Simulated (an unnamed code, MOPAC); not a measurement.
Potential energy curve for Ga2, triplet.

- ROMP2 = MP2 on ROHF/cc-pVTZ, cores with 3d frozen (unnamed code)
- NEVPT4(SD) = FIC NEVPT4(SD) on CASSCF(6,8)/cc-pVTZ, cores with 3d frozen run with the unnamed code
- PM7, unrestricted, heats of formation (MOPAC)

Energies are in kcal/mol, each relative to the lowest point of its own curve near equilibrium.

```json
[
 {"R / Å": "2.18", "ROMP2": "11.6", "NEVPT4(SD)": "12.1", "PM7": "17.4"},
 {"R / Å": "2.28", "ROMP2": "5.8", "NEVPT4(SD)": "6.1", "PM7": "6.3"},
 {"R / Å": "2.45", "ROMP2": "4.5", "NEVPT4(SD)": "2.0", "PM7": "0.0"},
 {"R / Å": "2.51", "ROMP2": "2.5", "NEVPT4(SD)": "1.8", "PM7": "(withheld)"},
 {"R / Å": "2.63", "ROMP2": "0.4", "NEVPT4(SD)": "(withheld)", "PM7": "2.2"},
 {"R / Å": "2.70", "ROMP2": "0.0", "NEVPT4(SD)": "0.1", "PM7": "4.3"},
 {"R / Å": "2.75", "ROMP2": "0.0", "NEVPT4(SD)": "0.0", "PM7": "5.9"},
 {"R / Å": "2.92", "ROMP2": "1.5", "NEVPT4(SD)": "(withheld)", "PM7": "11.9"},
 {"R / Å": "2.98", "ROMP2": "(withheld)", "NEVPT4(SD)": "1.8", "PM7": "14.0"},
 {"R / Å": "3.10", "ROMP2": "4.5", "NEVPT4(SD)": "3.6", "PM7": "18.0"},
 {"R / Å": "3.34", "ROMP2": "(withheld)", "NEVPT4(SD)": "7.8", "PM7": "16.7"},
 {"R / Å": "3.70", "ROMP2": "18.5", "NEVPT4(SD)": "14.2", "PM7": "26.7"},
 {"R / Å": "4.12", "ROMP2": "23.1", "NEVPT4(SD)": "20.0", "PM7": "34.0"},
 {"R / Å": "4.49", "ROMP2": "25.2", "NEVPT4(SD)": "23.5", "PM7": "38.3"},
 {"R / Å": "4.91", "ROMP2": "26.6", "NEVPT4(SD)": "—", "PM7": "(withheld)"},
 {"R / Å": "5.31", "ROMP2": "27.4", "NEVPT4(SD)": "—", "PM7": "44.3"},
 {"R / Å": "5.97", "ROMP2": "28.0", "NEVPT4(SD)": "—", "PM7": "47.6"},
 {"R / Å": "6.63", "ROMP2": "28.3", "NEVPT4(SD)": "—", "PM7": "50.3"},
 {"R / Å": "7.27", "ROMP2": "28.4", "NEVPT4(SD)": "—", "PM7": "52.5"},
 {"R / Å": "8.00", "ROMP2": "28.5", "NEVPT4(SD)": "—", "PM7": "—"}
]
```

### Question
Complete the blanks.

### Answer

- 2.51, PM7: 0.1
- 2.63, NEVPT4(SD): 0.6
- 2.92, NEVPT4(SD): 1.1
- 2.98, ROMP2: 2.4
- 3.34, ROMP2: 10.2
- 4.91, PM7: 41.7

Dashes: no converged value, or the column stops at the first point that the program doubted or that broke a chosen test of continuity, which isn't proof of a fault.

The T1 diagnostic of CCSD on the restricted reference of ROMP2 exceeds 0.045 at 3.34 to 3.70 Å. The natural occupations jump between 2.51 and 2.63 Å in the active space behind NEVPT4(SD).
